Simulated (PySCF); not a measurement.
PySCF input:

```python
from pyscf import gto, scf, dft

mol = gto.M(
    atom='''
    O    -0.85177096   -0.26286977   -1.11410600
    O    -0.78317183   -0.24781217    0.26778959
    N     0.38790164    0.11808364    0.85166684
    O     1.29552886    0.40735875    0.10110793
    ''',
    basis='def2-tzvpd',
    charge=-1,
    spin=0,
    verbose=4,
)

mf = dft.RKS(mol, xc='tpssh').density_fit(auxbasis='def2-universal-jkfit')
mf.grids.level = 3
mf.conv_tol = 1e-9
mf.max_cycle = 100
mf.max_memory = 1500
mf.kernel()
if not mf.converged:
    mf = mf.newton()
    mf.kernel(mf.make_rdm1())
mf.analyze()
```

Task: What final total energy does it print?

Result: -280.40810 Eh (TPSSh/def2-TZVPD).

It need not be the lowest isomer of its formula. Whether it binds its extra electron was not tested at this geometry.
